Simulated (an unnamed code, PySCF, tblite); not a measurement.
System: H2Si, triplet (an excited state: the ground state is a singlet): symmetric bend, bond length relaxed. Scanned: H-Si-H angle. Other coordinates (Si-H bond length) were minimised at PBE0/def2-TZVP. Each profile is relative to its own lowest point.

| a / ° | A | B | C |
|---|---|---|---|
| 171.64 | 17.8 | 33.3 | 40.2 |
| 165.82 | 15.1 | 28.7 | 34.5 |
| 156.48 | 9.9 | 19.9 | 23.9 |
| 146.01 | 5.0 | 10.9 | 13.2 |
| 141.26 | 3.2 | 7.5 | 9.1 |
| 131.41 | 0.8 | 2.3 | 2.9 |
| 122.26 | 0.0 | 0.0 | 0.0 |
| 114.59 | 0.6 | 0.1 | 0.0 |
| 109.95 | 1.6 | 1.1 | 1.1 |
| 102 | 4.8 | 4.8 | 5.3 |
| 91.97 | 11.9 | 13.1 | 14.7 |
| 85.04 | 19.6 | 21.5 | 24.3 |
| 75.11 | 36.4 | 37.7 | 42.9 |
| 66.93 | 57.4 | 55.1 | 62.7 |

Energies in mEh.

Task: Match the curves with the methods GFN2-xTB, 300 K electronic temperature (tblite); the unnamed code with SC NEVPT2 on CASSCF(6,6)/cc-pVDZ, frozen core; UHF/def2-SVP (PySCF).

Result: A is GFN2-xTB; B is NEVPT2/cc-pVDZ; C is UHF.

The scan ran from 180.0 to 60.0; beyond the range shown the relaxed coordinates jump or full CI changes its symmetry label.
